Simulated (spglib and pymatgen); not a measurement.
Space group P6₃/mmc (No. 194); a = 8.3044 Å, b = 8.3044 Å, c = 8.1735 Å, α = 90.00°, β = 90.00°, γ = 120.00°

```tsv
atom	site	symmetry	x	y	z
Ho	2b	-6m2	0.0000	0.0000	0.2500
Ho	2d	-6m2	0.6667	0.3333	0.2500
Mn	6g	.2/m.	0.5000	0.5000	0.5000
Co	4f	3m.	0.3333	0.6667	0.1095
Co	12j	m..	0.0431	0.3714	0.2500
Co	12k	.m.	0.3264	0.1632	0.0129
```

Task: Generate every atomic position in the conventional cell.

Result: 38 atoms, in fractional coordinates:

```
atom       x       y       z
----  ------  ------  ------
Ho    0.0000  0.0000  0.2500
Ho    0.0000  0.0000  0.7500
Ho    0.3333  0.6667  0.7500
Ho    0.6667  0.3333  0.2500
Mn    0.0000  0.5000  0.0000
Mn    0.0000  0.5000  0.5000
Mn    0.5000  0.0000  0.0000
Mn    0.5000  0.0000  0.5000
Mn    0.5000  0.5000  0.0000
Mn    0.5000  0.5000  0.5000
Co    0.3333  0.6667  0.1095
Co    0.3333  0.6667  0.3905
Co    0.6667  0.3333  0.6095
Co    0.6667  0.3333  0.8905
Co    0.0431  0.3714  0.2500
Co    0.0431  0.6717  0.2500
Co    0.3283  0.3714  0.2500
Co    0.3283  0.9569  0.2500
Co    0.3714  0.0431  0.7500
Co    0.3714  0.3283  0.7500
Co    0.6286  0.6717  0.2500
Co    0.6286  0.9569  0.2500
Co    0.6717  0.0431  0.7500
Co    0.6717  0.6286  0.7500
Co    0.9569  0.3283  0.7500
Co    0.9569  0.6286  0.7500
Co    0.1632  0.3264  0.5129
Co    0.1632  0.3264  0.9871
Co    0.1632  0.8368  0.5129
Co    0.1632  0.8368  0.9871
Co    0.3264  0.1632  0.0129
Co    0.3264  0.1632  0.4871
Co    0.6736  0.8368  0.5129
Co    0.6736  0.8368  0.9871
Co    0.8368  0.1632  0.0129
Co    0.8368  0.1632  0.4871
Co    0.8368  0.6736  0.0129
Co    0.8368  0.6736  0.4871
```

Structure: Materials Project mp-1201523, relaxed with DFT. Analysis: spglib and pymatgen, 0.01 Å.
